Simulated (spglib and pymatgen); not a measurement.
Cs2NaInBr6: a form to analyse

A powder of Cs₂NaInBr₆ is cubic.

Simulated powder pattern, Ag Kα, λ = 0.560885 Å (kinematic, ideal powder, no thermal factors, no anomalous dispersion; the 18 strongest lines at most, above 1 %, up to 2θ = 30°):

```tsv
2θ (°)	I/Imax (%)
4.90	19
8.01	34
9.81	90
11.34	100
13.90	16
14.74	7.2
16.06	78
16.80	5.5
17.97	9.2
18.86	45
19.70	28
21.30	11
22.79	14
24.86	19
25.52	38
28.00	28
29.17	5.8
29.74	14
```

Q: What lattice and cell parameters give these lines?

A: Centring F, a = b = c = 11.357 Å, α = β = γ = 90.00°. Lines: 4.90° (111), 8.01° (220), 9.81° (222), 11.34° (400), 13.90° (422), 14.74° (511)+(333), 16.06° (440), 16.80° (531), 17.97° (620), 18.86° (622), 19.70° (444), 21.30° (642), 22.79° (800), 24.86° (662), 25.52° (840), 28.00° (844), 29.17° (862)+(10 2 0), 29.74° (10 2 2)+(666). The structure behind the pattern has space group Fm-3m (No. 225); the lines alone need not fix it.

The structure is the DFT-relaxed one (GGA, GGA+U or r2SCAN) of Materials Project entry mp-996943. (spglib and pymatgen; tolerance 0.01 Å.)
